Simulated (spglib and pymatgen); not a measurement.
Space group P4/mbm (No. 127); a = 9.406 Å, b = 9.406 Å, c = 3.073 Å, α = 90.00°, β = 90.00°, γ = 90.00°

```
atom  site  symmetry       x       y       z
----  ----  --------  ------  ------  ------
Sc      4g      m.2m  0.1752  0.3248  0.0000
Ga      2a     4/m..  0.0000  0.0000  0.0000
B       4g      m.2m  0.3750  0.1250  0.0000
Ir      8j       m..  0.2159  0.0715  0.5000
Ir      2c      m.mm  0.0000  0.5000  0.5000
```

### Question
How many optical modes are there at Γ, of which symmetry, and which show in IR and Raman spectra?

### Answer
Point group 4/mmm, 20 atoms in the primitive cell, 60 modes. Γ = 4A1g + 4A2g + 4B1g + 4B2g + 4Eg + 2A1u + 5A2u + 4B1u + B2u + 12Eu. Acoustic: A2u + Eu. IR active: 4A2u + 11Eu. Raman active: 4A1g + 4B1g + 4B2g + 4Eg. Silent: 4A2g + 2A1u + 4B1u + B2u. (Labels as in phonopy's character tables, standard setting.)

The structure is the DFT-relaxed one (GGA, GGA+U or r2SCAN) of Materials Project entry mp-1208983. Analysis: spglib and pymatgen, 0.01 Å.
